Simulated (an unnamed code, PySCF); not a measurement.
FSi, SMILES F[Si] (connectivity only; charge and spin as stated), charge +1, multiplicity 1.

Geometry: B3LYP-D3(BJ)/def2-TZVPD.

Vertical ionisation energy (IE) and electron affinity (EA) in eV. Rows of orbital energies are one-electron estimates. Where ΔSCF, EOM or ADC give a negative EA the extra electron is unbound and the value depends on the basis.

| level | IE | EA |
|---|---|---|
| −ε(HOMO), −ε(LUMO), PBE0/def2-TZVPD (PySCF) | 17.85 | 9.93 |
| −ε(HOMO), −ε(LUMO), HF/def2-TZVPD (PySCF) | 20.64 | 6.48 |
| −ε(HOMO), −ε(LUMO), PBE/def2-TZVPD (PySCF) | 16.58 | 10.87 |
| EOM-CCSD/aug-cc-pVDZ (PySCF) | 20.94 | 7.11 |
| ADC(2)/aug-cc-pVDZ (PySCF) | 20.45 | 7.15 |
| ΔSCF, ωB97X-V/def2-TZVPD (unnamed code), final states of multiplicity 2 and 2 | 20.97 | 7.28 |
| ΔSCF, PBE/def2-TZVPD (unnamed code), final states of multiplicity 2 and 2 | 20.80 | 7.33 |

Q: What vertical singlet–triplet gap does ΔSCF give with ωB97X-V/def2-TZVPD (unnamed code) and with PBE/def2-TZVPD (unnamed code)? (Estimate from the structure and the level; the computed values follow.)

A: 4.74 and 4.54 eV (triplet above singlet where positive).

Q: Beyond the first one, list the lowest photoelectron lines from ADC(2)/aug-cc-pVDZ (PySCF) with their pole strengths (two spins summed). (Estimate from the structure and the level; the computed values follow.)

A: 22.50 eV (1.73), 22.50 eV (1.73), 25.42 eV (1.75).
